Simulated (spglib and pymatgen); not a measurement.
# Tl₆SBr₄ structure problem

This cell was written in a non-standard basis with a shifted origin.

```
CELL_PARAMETERS angstrom
      4.37824    11.96444    -0.00708
      4.74535     5.04339    -5.76232
     -8.12311     2.97013    -4.08992
ATOMIC_POSITIONS crystal
  Br 0.25774 0.19693 0.88300
  Br 0.75774 0.85707 0.38300
  Br 0.09760 0.85707 0.88300
  Br 0.59760 0.51721 0.38300
  Br 0.09760 0.85707 0.38300
  Br 0.59760 0.51721 0.88300
  Br 0.75774 0.85707 0.88300
  Br 0.25774 0.19693 0.38300
  S  0.42767 0.35707 0.13300
  S  0.92767 0.35707 0.63300
  Tl 0.03349 0.56443 0.63300
  Tl 0.42767 0.35707 0.43340
  Tl 0.42767 0.35707 0.83260
  Tl 0.92767 0.35707 0.33260
  Tl 0.32185 0.77607 0.13300
  Tl 0.74085 0.14971 0.13300
  Tl 0.24085 0.93807 0.63300
  Tl 0.82185 0.14971 0.63300
  Tl 0.53349 0.93807 0.13300
  Tl 0.61449 0.77607 0.63300
  Tl 0.92767 0.35707 0.93340
  Tl 0.11449 0.56443 0.13300
```

What is the symmetry of this crystal? Give space group, standard cell and sites.

Tetragonal, point group 4/mmm, Pearson symbol tP22; the primitive cell holds 22 atoms. Sites, in one of the equivalent choices of origin:

Space group P4/mnc (No. 128); a = b = 9.0088 Å, c = 9.5673 Å, α = β = γ = 90.00°

```csv
atom,site,symmetry,x,y,z
Tl,8h,m..,0.3942,0.1868,0.0000
Tl,4e,4..,0.0000,0.0000,0.1996
S,2b,4/m..,0.0000,0.0000,0.5000
Br,8g,..2,0.1699,0.3301,0.2500
```

Structure: Materials Project mp-28518, relaxed with DFT. By spglib and pymatgen, symprec 0.01 Å.
